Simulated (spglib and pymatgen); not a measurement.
**Eu$_{3}$(SiNi$_{3}$)$_{2}$: one structure**

Input:

```
Eu3(SiNi3)2
1.0
   -4.44514     4.44514     4.44514
    4.44514    -4.44514     4.44514
    4.44514     4.44514    -4.44514
Eu Si Ni
6 4 12
Cartesian
  0.00000   0.00000   6.37122
  0.00000   0.00000   2.51906
  6.37122   0.00000   0.00000
  2.51906   0.00000   0.00000
  0.00000   6.37122   0.00000
  0.00000   2.51906   0.00000
  2.22257   2.22257  -2.22257
  2.22257  -2.22257   2.22257
  2.22257   2.22257   2.22257
 -2.22257   2.22257   2.22257
  2.92704   2.92704   0.00000
  1.51810   1.51810   4.44514
  1.51810  -1.51810   4.44514
 -1.51810   1.51810   4.44514
  0.00000   2.92704   2.92704
  4.44514   1.51810   1.51810
  4.44514   1.51810  -1.51810
  4.44514  -1.51810   1.51810
  2.92704   0.00000   2.92704
  1.51810   4.44514   1.51810
 -1.51810   4.44514   1.51810
  1.51810   4.44514  -1.51810
```

Problem. What is the symmetry of this crystal? Give space group, standard cell and sites.

Solution. Cubic, point group m-3m, Pearson symbol cI44; the primitive cell holds 22 atoms. Sites, in one of the equivalent choices of origin:

Space group Im-3m (No. 229); a = b = c = 8.8903 Å, α = β = γ = 90.00°

```
atom  site  symmetry       x       y       z
----  ----  --------  ------  ------  ------
Eu     12e      4m.m  0.0000  0.0000  0.2833
Si      8c      .-3m  0.2500  0.2500  0.2500
Ni     24h      m.m2  0.0000  0.3292  0.3292
```

Structure: Materials Project mp-1191000, relaxed with DFT. (spglib and pymatgen; tolerance 0.01 Å.)
